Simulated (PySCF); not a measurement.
Gas-phase reaction: 2 C4H8 (cis-2-butene) → C4H10 (n-butane) + C4H6 (butadiene)

Method: PySCF energies plus ideal-gas RRHO corrections (1 bar). The comparison is the NASA 1993 polynomial table, which mixes measured and estimated data. 6-31G* has spherical d functions here. All species are closed-shell singlets. B3LYP is the form with VWN-RPA correlation. The table's entry may be an old estimate for C4H8 (cis-2-butene) (not checked at source).

PBE/def2-SVP gives ΔH°(298 K) = 4.2 kJ.

### Question
What does B3LYP/6-31G* give, and where does the table lie?

### Answer
B3LYP/6-31G*: -0.9 kJ. Table: -1.0 kJ.
